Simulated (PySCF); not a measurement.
Gas-phase reaction: 2 CH3SiCl3 + 2 SiCl + 2 CH3SiH3 = 3 Si2H6 + 2 C2Cl4

Energies from PySCF, thermal terms from the rigid-rotor harmonic-oscillator model, ideal gas at 1 bar. † marks an energy on the PBE0/def2-TZVP geometry and frequencies. Open shells (unrestricted): SiCl (multiplicity 2); the rest are closed-shell singlets. Spin-orbit splitting is ignored; it lowers the true energy and changes the entropy of SiCl.

BLYP/def2-TZVP† gives ΔH°(298 K) = 1023 kJ.

### Question
What do ωB97X-V/def2-TZVP†, r2SCAN/def2-TZVP†, PBE/def2-TZVP† give?

### Answer
ωB97X-V/def2-TZVP†: 1039 kJ; r2SCAN/def2-TZVP†: 1054 kJ; PBE/def2-TZVP†: 981 kJ. For scale, ΔH°(298 K) is 1023 kJ at this level, 1100 kJ at ωB97M-V/def2-TZVP†, and runs from 910 to 1248 kJ over the 18 levels computed.
